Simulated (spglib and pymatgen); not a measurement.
A powder of PrZnPO is trigonal.

Simulated powder pattern, Fe Kα, λ = 1.93735 Å (kinematic, ideal powder, no thermal factors, no anomalous dispersion; the 18 strongest lines at most, above 1 %, up to 2θ = 90°):

```
2θ (°)  I/Imax (%)
------  ----------
10.62           11
32.23           16
32.48           21
33.08           15
35.40          100
37.06           81
41.21           27
43.45           33
43.63           16
49.06           46
57.55           75
67.51           13
68.99           22
69.41           15
70.46           14
72.80           12
74.78           41
78.94           11
```

### Question
Index the lines and give the lattice centring and cell parameters.

### Answer
Centring R, a = b = 4.025 Å, c = 31.406 Å, α = β = 90.00°, γ = 120.00°. Lines: 10.62° (0003), 32.23° (0009), 32.48° (1 0 -1 1), 33.08° (0 1 -1 2), 35.40° (1 0 -1 4), 37.06° (0 1 -1 5), 41.21° (1 0 -1 7), 43.45° (0 0 0 12), 43.63° (0 1 -1 8), 49.06° (1 0 -1 10), 57.55° (1 1 -2 0), 67.51° (1 1 -2 9), 68.99° (1 0 -1 16), 69.41° (0 2 -2 4), 70.46° (2 0 -2 5), 72.80° (0 1 -1 17), 74.78° (1 1 -2 12), 78.94° (0 2 -2 10). The structure behind the pattern has space group R-3m, hexagonal axes (No. 166); the lines alone need not fix it.

Coordinates from mp-13206 of the Materials Project (computed, not measured). By spglib and pymatgen, symprec 0.01 Å.
